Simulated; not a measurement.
Computed with PBE-D3(BJ)/def2-SVP run with an electronic-structure code. No frequencies were computed at this level.

Input for the program:
```yaml
crystal:
  periodic: [false, false, false]
  atoms:
    - { symbol: As, position_ang: [0.011978, 0.010932, 0.020153] }
    - { symbol: Si, position_ang: [-1.354533, -1.344145, 1.366696] }
    - { symbol: Si, position_ang: [-1.35483, 1.350709, -1.347469] }
    - { symbol: Si, position_ang: [1.335797, -1.317278, -1.316325] }
    - { symbol: Si, position_ang: [1.365305, 1.35328, 1.370285] }
    - { symbol: Si, position_ang: [-2.695303, -2.712209, 0.018122] }
    - { symbol: Si, position_ang: [-2.72071, 0.015323, -2.748505] }
    - { symbol: Si, position_ang: [-2.697026, -0.017565, 2.736241] }
    - { symbol: Si, position_ang: [-2.681341, 2.725751, 0.00055] }
    - { symbol: Si, position_ang: [0.003649, -2.71657, -2.729591] }
    - { symbol: Si, position_ang: [0.015952, -2.725875, 2.705605] }
    - { symbol: Si, position_ang: [-0.043279, 2.757323, -2.728119] }
    - { symbol: Si, position_ang: [-0.008608, 2.739647, 2.719675] }
    - { symbol: Si, position_ang: [2.714479, -2.719857, -0.003256] }
    - { symbol: Si, position_ang: [2.755026, -0.011854, -2.684629] }
    - { symbol: Si, position_ang: [2.723783, 0.012412, 2.740989] }
    - { symbol: Si, position_ang: [2.693514, 2.721256, -0.010501] }
    - { symbol: Si, position_ang: [-4.092137, -1.371111, -1.3618] }
    - { symbol: Si, position_ang: [-4.059269, 1.331353, 1.372792] }
    - { symbol: Si, position_ang: [-1.344358, -4.051778, -1.347167] }
    - { symbol: Si, position_ang: [-1.373271, -1.335108, -4.094449] }
    - { symbol: Si, position_ang: [-1.365842, 1.358608, 4.049718] }
    - { symbol: Si, position_ang: [-1.339537, 4.032457, 1.34266] }
    - { symbol: Si, position_ang: [1.350725, -4.068221, 1.383219] }
    - { symbol: Si, position_ang: [1.350236, -1.355573, 4.073886] }
    - { symbol: Si, position_ang: [1.348938, 1.316792, -4.080022] }
    - { symbol: Si, position_ang: [1.351535, 4.067433, -1.365519] }
    - { symbol: Si, position_ang: [4.094758, -1.359849, 1.353029] }
    - { symbol: Si, position_ang: [4.074326, 1.362474, -1.323422] }
    - { symbol: Si, position_ang: [-5.423183, 0.001532, -0.001612] }
    - { symbol: Si, position_ang: [-0.023682, -5.413178, 0.035628] }
    - { symbol: Si, position_ang: [-0.0268, 0.012907, -5.414515] }
    - { symbol: Si, position_ang: [0.000709, -0.015421, 5.433638] }
    - { symbol: Si, position_ang: [-0.001119, 5.39994, 0.035316] }
    - { symbol: Si, position_ang: [5.408528, -0.005281, 0.001972] }
    - { symbol: Si, position_ang: [-4.091715, -4.064002, 1.352897] }
    - { symbol: Si, position_ang: [-4.035231, -1.36063, 4.096365] }
    - { symbol: Si, position_ang: [-4.049777, 1.37275, -4.061699] }
    - { symbol: Si, position_ang: [-4.053688, 4.105016, -1.358369] }
    - { symbol: Si, position_ang: [-1.365922, -4.041391, 4.065333] }
    - { symbol: Si, position_ang: [-1.403284, 4.07209, -4.09063] }
    - { symbol: Si, position_ang: [1.331914, -4.075401, -4.065977] }
    - { symbol: Si, position_ang: [1.376858, 4.075323, 4.056058] }
    - { symbol: Si, position_ang: [4.058139, -4.06287, -1.364898] }
    - { symbol: Si, position_ang: [4.04906, -1.342468, -4.05046] }
    - { symbol: Si, position_ang: [4.074329, 1.362771, 4.101056] }
    - { symbol: Si, position_ang: [4.05523, 4.074324, 1.328722] }
    - { symbol: Si, position_ang: [-5.415265, -2.704462, 2.721836] }
    - { symbol: Si, position_ang: [-5.452759, 2.660383, -2.697949] }
    - { symbol: Si, position_ang: [-2.709041, -5.437776, 2.759313] }
    - { symbol: Si, position_ang: [-2.708258, -2.71827, 5.420095] }
    - { symbol: Si, position_ang: [-2.713814, 2.734896, -5.42762] }
    - { symbol: Si, position_ang: [-2.703054, 5.417886, -2.767616] }
    - { symbol: Si, position_ang: [2.708479, -5.42959, -2.705507] }
    - { symbol: Si, position_ang: [2.723068, -2.719325, -5.414738] }
    - { symbol: Si, position_ang: [2.711456, 2.738903, 5.445115] }
    - { symbol: Si, position_ang: [2.720926, 5.467144, 2.707431] }
    - { symbol: Si, position_ang: [5.426857, -2.731313, -2.699435] }
    - { symbol: Si, position_ang: [5.419611, 2.707334, 2.690356] }
    - { symbol: H, position_ang: [-4.943621, -2.182088, -2.201522] }
    - { symbol: H, position_ang: [-4.903797, 2.204052, 2.208514] }
    - { symbol: H, position_ang: [-2.180653, -4.953938, -2.170052] }
    - { symbol: H, position_ang: [-2.21409, -2.214326, -4.944771] }
    - { symbol: H, position_ang: [-2.173769, 2.194373, 4.942964] }
    - { symbol: H, position_ang: [-2.209739, 4.911272, 2.185657] }
    - { symbol: H, position_ang: [2.197353, -4.907105, 2.207887] }
    - { symbol: H, position_ang: [2.232092, -2.200436, 4.919899] }
    - { symbol: H, position_ang: [2.221886, 2.212963, -4.893253] }
    - { symbol: H, position_ang: [2.189125, 4.925174, -2.20868] }
    - { symbol: H, position_ang: [4.866379, -2.199496, 2.233816] }
    - { symbol: H, position_ang: [4.879549, 2.209474, -2.22511] }
    - { symbol: H, position_ang: [-6.269379, 0.828555, -0.82738] }
    - { symbol: H, position_ang: [-6.292185, -0.841763, 0.810548] }
    - { symbol: H, position_ang: [0.831552, -6.268765, -0.865131] }
    - { symbol: H, position_ang: [-0.840622, -6.309993, 0.836454] }
    - { symbol: H, position_ang: [0.845005, -0.801936, -6.272047] }
    - { symbol: H, position_ang: [-0.849675, 0.857543, -6.285395] }
    - { symbol: H, position_ang: [0.859869, 0.830893, 6.309444] }
    - { symbol: H, position_ang: [-0.854352, -0.854969, 6.306502] }
    - { symbol: H, position_ang: [0.799615, 6.255665, 0.837368] }
    - { symbol: H, position_ang: [-0.790897, 6.238111, -0.825411] }
    - { symbol: H, position_ang: [6.284312, 0.845424, 0.839842] }
    - { symbol: H, position_ang: [6.323157, -0.84072, -0.828865] }
    - { symbol: H, position_ang: [-4.903309, -4.879824, 0.529233] }
    - { symbol: H, position_ang: [-4.931375, -0.539445, 4.902063] }
    - { symbol: H, position_ang: [-4.935259, 0.491689, -4.92973] }
    - { symbol: H, position_ang: [-4.890504, 4.922458, -0.532325] }
    - { symbol: H, position_ang: [-0.517743, -4.906627, 4.931864] }
    - { symbol: H, position_ang: [-0.530089, 4.90357, -4.936683] }
    - { symbol: H, position_ang: [0.52116, -4.925186, -4.926597] }
    - { symbol: H, position_ang: [0.52902, 4.932056, 4.928861] }
    - { symbol: H, position_ang: [4.921988, -4.922888, -0.508297] }
    - { symbol: H, position_ang: [4.931366, -0.515261, -4.926251] }
    - { symbol: H, position_ang: [4.908317, 0.515844, 4.885143] }
    - { symbol: H, position_ang: [4.922693, 4.899075, 0.508689] }
    - { symbol: H, position_ang: [-6.255669, -1.893014, 1.876643] }
    - { symbol: H, position_ang: [-6.259023, -3.572847, 3.553045] }
    - { symbol: H, position_ang: [-6.255588, 3.597116, -3.567876] }
    - { symbol: H, position_ang: [-6.288132, 1.884763, -1.888833] }
    - { symbol: H, position_ang: [-1.891283, -6.261273, 1.895635] }
    - { symbol: H, position_ang: [-3.549282, -6.267974, 3.545812] }
    - { symbol: H, position_ang: [-1.882131, -1.872225, 6.2882] }
    - { symbol: H, position_ang: [-3.580626, -3.542197, 6.282496] }
    - { symbol: H, position_ang: [-1.86064, 1.849903, -6.285469] }
    - { symbol: H, position_ang: [-3.573397, 3.593924, -6.300755] }
    - { symbol: H, position_ang: [-1.872372, 6.25824, -1.86936] }
    - { symbol: H, position_ang: [-3.586432, 6.293946, -3.565092] }
    - { symbol: H, position_ang: [3.570067, -6.267947, -3.549233] }
    - { symbol: H, position_ang: [1.870868, -6.305898, -1.869291] }
    - { symbol: H, position_ang: [3.548747, -3.569389, -6.270985] }
    - { symbol: H, position_ang: [1.876269, -1.884844, -6.297821] }
    - { symbol: H, position_ang: [3.574039, 3.584402, 6.343026] }
    - { symbol: H, position_ang: [1.896855, 1.88422, 6.297662] }
    - { symbol: H, position_ang: [3.601273, 6.239986, 3.562775] }
    - { symbol: H, position_ang: [1.869917, 6.262166, 1.880761] }
    - { symbol: H, position_ang: [6.252212, -1.831473, -1.852164] }
    - { symbol: H, position_ang: [6.269701, -3.567938, -3.562551] }
    - { symbol: H, position_ang: [6.276154, 3.5658, 3.558089] }
    - { symbol: H, position_ang: [6.274765, 1.880018, 1.86764] }
basis:
  gaussian: { orbitals: def2-svp }
hamiltonian:
  xc: pbe
  dispersion: d3bj
relax:
  max_steps: 150
  f_tol: 0.02
scf:
  lower_state_search: light
magnetization:
  spin_polarized: true
  initial_magnetization: 1
```

Output:

```
[...]
relax step   7: F+E_penalty+E_count = -518362.35293981 eV  Δ(F+E_penalty+E_count) = -5.696e-3 eV  max|allowed force component| = 1.175e-2 eV/Å  Δτ_max = 0.0198 Å  (40 SCF iters, accepted)
these checks for a lower state are left out or cut short: starts, cluster_reference, orbital_swaps, neighbouring_geometries, increment
15211 factors; their error is unknown
1.07 GiB of the device are held for the grids
75.70 GiB of device memory are held for the factors and their scratch space
mean field -518350.35164972 eV, -19049.0240726397 hartree, gradient 1.1e-5 eV, S^2 0.751512; 0 other end points of the search recorded, 0 dependent functions left out
reference -518350.35178852 eV, -19049.0240777406 hartree; 453, 452 occupied and 923, 924 virtual orbitals, 15211 factors
relax step   8: F+E_penalty+E_count = -518362.35530044 eV  Δ(F+E_penalty+E_count) = -2.361e-3 eV  max|allowed force component| = 3.076e-3 eV/Å  Δτ_max = 0.0239 Å  (45 SCF iters, accepted)
15211 factors; their error is unknown
1.07 GiB of the device are held for the grids
75.70 GiB of device memory are held for the factors and their scratch space
mean field evaluation 160: about -518352.1459 eV, gradient 1.8e-1 eV
mean field evaluation 192: about -518349.2939 eV, gradient 1.3e-1 eV
mean field -518350.35164972 eV, -19049.0240726398 hartree, gradient 1.1e-5 eV, S^2 0.751512; 7 other end points of the search recorded, 0 dependent functions left out
reference -518350.35178853 eV, -19049.0240777407 hartree; 453, 452 occupied and 923, 924 virtual orbitals, 15211 factors
Total energy: -518362.35543925 eV, -19049.4652037683 hartree
Atom 0 at    -0.000776     0.001451     0.002790 Å, force    -0.000992     0.001271     0.000213 eV/Å
Atom 1 at    -1.421846    -1.423396     1.428625 Å, force    -0.000977     0.000745     0.000202 eV/Å
Atom 2 at    -1.426502     1.424461    -1.423143 Å, force     0.000553    -0.000389     0.001277 eV/Å
Atom 3 at     1.422226    -1.423907    -1.419681 Å, force     0.001500    -0.001222    -0.001682 eV/Å
Atom 4 at     1.425558     1.424482     1.426257 Å, force    -0.000758     0.000758    -0.000248 eV/Å
Atom 5 at    -2.742811    -2.741993     0.013606 Å, force     0.000071     0.000122    -0.000762 eV/Å
Atom 6 at    -2.745625     0.006564    -2.740301 Å, force     0.001220    -0.000097     0.001292 eV/Å
Atom 7 at    -2.740542    -0.005404     2.746617 Å, force     0.000280    -0.000141    -0.000113 eV/Å
Atom 8 at    -2.743885     2.744081    -0.005737 Å, force     0.000685    -0.000988     0.000133 eV/Å
Atom 9 at     0.005658    -2.743680    -2.738092 Å, force     0.000018     0.000020    -0.000118 eV/Å
Atom 10 at    -0.005617    -2.742132     2.748327 Å, force    -0.000287     0.000799    -0.001104 eV/Å
Atom 11 at    -0.009318     2.742391    -2.742225 Å, force     0.000354    -0.001147     0.001198 eV/Å
Atom 12 at     0.009095     2.744873     2.744089 Å, force    -0.000090    -0.000316    -0.000471 eV/Å
Atom 13 at     2.742101    -2.742658    -0.003821 Å, force    -0.000190     0.000057    -0.000297 eV/Å
Atom 14 at     2.741137    -0.008731    -2.740607 Å, force     0.000059    -0.000046    -0.000201 eV/Å
Atom 15 at     2.745228     0.009017     2.745584 Å, force    -0.000539    -0.000454    -0.000699 eV/Å
Atom 16 at     2.743193     2.742826     0.007865 Å, force    -0.000396    -0.000527     0.000094 eV/Å
Atom 17 at    -4.079501    -1.358492    -1.352675 Å, force    -0.000061     0.000693    -0.000259 eV/Å
Atom 18 at    -4.077778     1.359251     1.362085 Å, force     0.000013     0.000948    -0.001301 eV/Å
Atom 19 at    -1.359714    -4.078948    -1.352371 Å, force     0.000472    -0.000130     0.000256 eV/Å
Atom 20 at    -1.359997    -1.359623    -4.075174 Å, force     0.000117     0.000034     0.000606 eV/Å
Atom 21 at    -1.355550     1.360842     4.081738 Å, force    -0.000204    -0.000214    -0.000501 eV/Å
Atom 22 at    -1.357783     4.079589     1.359091 Å, force     0.000352     0.000165    -0.000065 eV/Å
Atom 23 at     1.358241    -4.078807     1.362596 Å, force     0.000279     0.000006    -0.000055 eV/Å
Atom 24 at     1.360844    -1.356119     4.082455 Å, force    -0.000373    -0.000122     0.000150 eV/Å
Atom 25 at     1.356544     1.356766    -4.076861 Å, force    -0.000569    -0.000087    -0.000580 eV/Å
Atom 26 at     1.357244     4.078006    -1.357898 Å, force     0.000194    -0.000375     0.000222 eV/Å
Atom 27 at     4.079484    -1.357920     1.360305 Å, force     0.000372     0.001087     0.000843 eV/Å
Atom 28 at     4.078470     1.357002    -1.357479 Å, force    -0.000190     0.000289     0.000230 eV/Å
Atom 29 at    -5.438038     0.003646     0.002246 Å, force     0.000772    -0.000572     0.000281 eV/Å
Atom 30 at     0.000812    -5.438069     0.003480 Å, force    -0.000363     0.000840     0.000313 eV/Å
Atom 31 at    -0.001538    -0.002339    -5.435240 Å, force    -0.001091    -0.000641     0.000720 eV/Å
Atom 32 at     0.001171     0.001137     5.441154 Å, force    -0.000509     0.000762    -0.000747 eV/Å
Atom 33 at     0.001563     5.438439     0.001746 Å, force     0.000102    -0.000801    -0.000836 eV/Å
Atom 34 at     5.438265     0.002240     0.003624 Å, force    -0.000702     0.000095    -0.000680 eV/Å
Atom 35 at    -4.104436    -4.103205     1.384964 Å, force    -0.000234    -0.000513    -0.000457 eV/Å
Atom 36 at    -4.102820    -1.374363     4.109796 Å, force    -0.001056     0.000563     0.000015 eV/Å
Atom 37 at    -4.108611     1.376521    -4.101817 Å, force     0.000146     0.000004    -0.000777 eV/Å
Atom 38 at    -4.106060     4.106038    -1.376161 Å, force    -0.000502     0.000293     0.000578 eV/Å
Atom 39 at    -1.376529    -4.102497     4.111572 Å, force     0.000350    -0.000819    -0.000192 eV/Å
Atom 40 at    -1.379902     4.103159    -4.105029 Å, force     0.000508     0.000335    -0.000162 eV/Å
Atom 41 at     1.375584    -4.107003    -4.099483 Å, force    -0.000265    -0.000288    -0.000975 eV/Å
Atom 42 at     1.380055     4.108174     4.104324 Å, force    -0.000111     0.000576     0.001212 eV/Å
Atom 43 at     4.103950    -4.105349    -1.373721 Å, force     0.000817    -0.000704     0.000250 eV/Å
Atom 44 at     4.102314    -1.380212    -4.102428 Å, force     0.001179     0.000289    -0.000348 eV/Å
Atom 45 at     4.107599     1.380976     4.105921 Å, force     0.000143    -0.000145     0.000648 eV/Å
Atom 46 at     4.106068     4.106207     1.376300 Å, force     0.000726     0.000363     0.000392 eV/Å
Atom 47 at    -5.456427    -2.889805     2.899347 Å, force    -0.001712    -0.000656     0.000404 eV/Å
Atom 48 at    -5.458954     2.896852    -2.893463 Å, force    -0.001732    -0.000158    -0.000119 eV/Å
Atom 49 at    -2.892719    -5.455109     2.900837 Å, force    -0.001361    -0.002168    -0.000244 eV/Å
Atom 50 at    -2.894675    -2.892375     5.462542 Å, force    -0.000389    -0.000306     0.002748 eV/Å
Atom 51 at    -2.897489     2.891628    -5.455448 Å, force    -0.000382     0.000839    -0.003076 eV/Å
Atom 52 at    -2.894417     5.456671    -2.893396 Å, force    -0.000925     0.002673    -0.000292 eV/Å
Atom 53 at     2.894743    -5.458344    -2.890790 Å, force    -0.000120    -0.001439    -0.000533 eV/Å
Atom 54 at     2.892177    -2.898199    -5.453497 Å, force     0.000299     0.000166    -0.001222 eV/Å
Atom 55 at     2.895548     2.897135     5.457491 Å, force     0.000280     0.000316     0.002160 eV/Å
Atom 56 at     2.897584     5.459556     2.893755 Å, force    -0.000065     0.001595     0.000246 eV/Å
Atom 57 at     5.455883    -2.894277    -2.890107 Å, force     0.002131    -0.000761    -0.000875 eV/Å
Atom 58 at     5.458714     2.898775     2.895351 Å, force     0.002135     0.000017     0.000393 eV/Å
Atom 59 at    -4.946102    -2.236418    -2.227594 Å, force    -0.000034     0.000066     0.000187 eV/Å
Atom 60 at    -4.943341     2.236114     2.239091 Å, force    -0.000039    -0.000283     0.000120 eV/Å
Atom 61 at    -2.237037    -4.945164    -2.228265 Å, force     0.000128     0.000094     0.000066 eV/Å
Atom 62 at    -2.236509    -2.237018    -4.940705 Å, force     0.000321     0.000100    -0.000122 eV/Å
Atom 63 at    -2.232071     2.237650     4.947835 Å, force     0.000290    -0.000072     0.000125 eV/Å
Atom 64 at    -2.233698     4.946001     2.236215 Å, force     0.000220     0.000064    -0.000011 eV/Å
Atom 65 at     2.235586    -4.945312     2.238188 Å, force    -0.000080     0.000054    -0.000078 eV/Å
Atom 66 at     2.237567    -2.232156     4.949129 Å, force     0.000002     0.000275     0.000120 eV/Å
Atom 67 at     2.233233     2.232766    -4.943604 Å, force     0.000064    -0.000122     0.000067 eV/Å
Atom 68 at     2.233934     4.943197    -2.235461 Å, force    -0.000221     0.000205     0.000176 eV/Å
Atom 69 at     4.945991    -2.234554     2.236598 Å, force    -0.000072     0.000095     0.000014 eV/Å
Atom 70 at     4.944252     2.233115    -2.235014 Å, force     0.000005    -0.000146     0.000004 eV/Å
Atom 71 at    -6.323531     0.862532    -0.857123 Å, force    -0.000755    -0.000128     0.000797 eV/Å
Atom 72 at    -6.338067    -0.847261     0.854455 Å, force     0.000047     0.000002    -0.000400 eV/Å
Atom 73 at     0.857596    -6.326594    -0.854904 Å, force    -0.000268    -0.000521     0.000690 eV/Å
Atom 74 at    -0.851815    -6.334994     0.857225 Å, force     0.000328    -0.000335    -0.000150 eV/Å
Atom 75 at     0.853800    -0.858448    -6.327310 Å, force    -0.000166     0.000459    -0.000511 eV/Å
Atom 76 at    -0.857318     0.851851    -6.328740 Å, force     0.000866     0.000021    -0.000304 eV/Å
Atom 77 at     0.854699     0.854863     6.337267 Å, force    -0.000196    -0.000823     0.000313 eV/Å
Atom 78 at    -0.856188    -0.855792     6.330547 Å, force     0.000417     0.000257     0.000556 eV/Å
Atom 79 at     0.859661     6.327607     0.858116 Å, force    -0.000886     0.000633    -0.000140 eV/Å
Atom 80 at    -0.852308     6.334650    -0.851527 Å, force     0.000558     0.000209     0.000252 eV/Å
Atom 81 at     6.324505     0.862011     0.861362 Å, force     0.000726    -0.001011    -0.000027 eV/Å
Atom 82 at     6.337489    -0.850038    -0.848054 Å, force     0.000086     0.000499     0.000008 eV/Å
Atom 83 at    -4.980492    -4.979724     0.516524 Å, force     0.000185     0.000301    -0.000282 eV/Å
Atom 84 at    -4.978232    -0.503897     4.984925 Å, force     0.000460     0.000050     0.000214 eV/Å
Atom 85 at    -4.985728     0.507797    -4.977051 Å, force     0.000088     0.000368     0.000041 eV/Å
Atom 86 at    -4.981272     4.983213    -0.507497 Å, force     0.000178    -0.000173    -0.000079 eV/Å
Atom 87 at    -0.507614    -4.978448     4.987721 Å, force    -0.000199     0.000333     0.000366 eV/Å
Atom 88 at    -0.511470     4.978401    -4.982426 Å, force    -0.000143    -0.000073     0.000193 eV/Å
Atom 89 at     0.505786    -4.983394    -4.974297 Å, force    -0.000167     0.000157     0.000107 eV/Å
Atom 90 at     0.511304     4.984536     4.980247 Å, force    -0.000210    -0.000041    -0.000377 eV/Å
Atom 91 at     4.980212    -4.980515    -0.504148 Å, force    -0.000124     0.000057     0.000232 eV/Å
Atom 92 at     4.977814    -0.511011    -4.978721 Å, force    -0.000280     0.000345     0.000058 eV/Å
Atom 93 at     4.984248     0.513227     4.982562 Å, force    -0.000141    -0.000048    -0.000124 eV/Å
Atom 94 at     4.981761     4.981003     0.505755 Å, force    -0.000174     0.000006     0.000059 eV/Å
Atom 95 at    -6.662511    -2.256027     2.264676 Å, force     0.001105    -0.000569     0.000951 eV/Å
Atom 96 at    -5.958047    -3.896741     3.908643 Å, force     0.000518     0.000505    -0.000862 eV/Å
Atom 97 at    -5.951846     3.906636    -3.904202 Å, force     0.000064    -0.000458     0.000272 eV/Å
Atom 98 at    -6.671064     2.269317    -2.264157 Å, force     0.000881    -0.000024     0.000016 eV/Å
Atom 99 at    -2.260511    -6.662716     2.267453 Å, force    -0.000331     0.001371     0.000868 eV/Å
Atom 100 at    -3.901356    -5.954416     3.909584 Å, force     0.001301     0.000471    -0.000301 eV/Å
Atom 101 at    -2.265585    -2.262692     6.673679 Å, force    -0.000389    -0.000589    -0.001333 eV/Å
Atom 102 at    -3.905208    -3.901861     5.956656 Å, force     0.001004     0.000673    -0.000234 eV/Å
Atom 103 at    -2.266395     2.259239    -6.664150 Å, force    -0.000721     0.000778     0.001645 eV/Å
Atom 104 at    -3.906024     3.901078    -5.953697 Å, force     0.000889    -0.001031     0.000595 eV/Å
Atom 105 at    -2.260285     6.664230    -2.261865 Å, force    -0.000778    -0.001432    -0.000796 eV/Å
Atom 106 at    -3.903578     5.956237    -3.901513 Å, force     0.001143    -0.000547     0.000618 eV/Å
Atom 107 at     3.904277    -5.952300    -3.901273 Å, force    -0.000353     0.000171     0.000519 eV/Å
Atom 108 at     2.266501    -6.669657    -2.260640 Å, force     0.000251     0.001134     0.000067 eV/Å
Atom 109 at     3.901330    -3.907977    -5.949524 Å, force    -0.000306     0.000331     0.000205 eV/Å
Atom 110 at     2.261261    -2.268111    -6.663395 Å, force    -0.000012    -0.000091     0.000915 eV/Å
Atom 111 at     3.903535     3.906098     5.957568 Å, force    -0.000430    -0.000723    -0.000623 eV/Å
Atom 112 at     2.262481     2.264286     6.664895 Å, force     0.000431     0.000451    -0.001385 eV/Å
Atom 113 at     3.907924     5.955044     3.902646 Å, force    -0.000431    -0.000171    -0.000434 eV/Å
Atom 114 at     2.267299     6.669981     2.263982 Å, force     0.000328    -0.000928     0.000015 eV/Å
Atom 115 at     6.662667    -2.259742    -2.257545 Å, force    -0.001635    -0.001031    -0.000688 eV/Å
Atom 116 at     5.956520    -3.903115    -3.898005 Å, force    -0.000638     0.000900     0.001070 eV/Å
Atom 117 at     5.952562     3.909606     3.904617 Å, force    -0.000338    -0.000736    -0.000469 eV/Å
Atom 118 at     6.670416     2.269476     2.266966 Å, force    -0.001344     0.000180     0.000120 eV/Å
Dipole moment:     0.000702    -0.003321     0.000981 e Å
```
